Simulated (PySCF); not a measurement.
Gas-phase reaction: TiCl4.NH3 + 3 H2 + 3 NH ⇌ Ti(NH2)4 + 4 HCl

Computed with PySCF and rigid-rotor harmonic-oscillator thermochemistry at 1 bar. † marks an energy on the PBE0/def2-TZVP geometry and frequencies. CCSD(T) freezes the core. Open shells (unrestricted): NH (multiplicity 3); the rest are closed-shell singlets. Adducts (TiCl4.NH3) have no counterpoise correction, and HF, PBE, BLYP, B3LYP and PBE0 lack dispersion. TiCl4.NH3, Ti(NH2)4: computed as isolated molecules; such fragments, hydroxides, amides, oligomers or adducts are transient or little studied in the gas. CCSD(T) isn't extrapolated to the basis-set limit. Warning, large T1 diagnostic: Ti(NH2)4, TiCl4.NH3 (CCSD(T)/def2-SVP†).

CCSD(T)/def2-SVP† gives ΔH°(298 K) = -719 kJ.

Task: What do PBE/def2-TZVP†, r2SCAN/def2-TZVP†, HF/def2-TZVP† give?

Result: PBE/def2-TZVP†: -867 kJ; r2SCAN/def2-TZVP†: -765 kJ; HF/def2-TZVP†: -358 kJ. For scale, ΔH°(298 K) is -719 kJ at this level, -840 kJ at ωB97M-V/def2-TZVP†, and runs from -1221 to -312 kJ over the 18 levels computed.
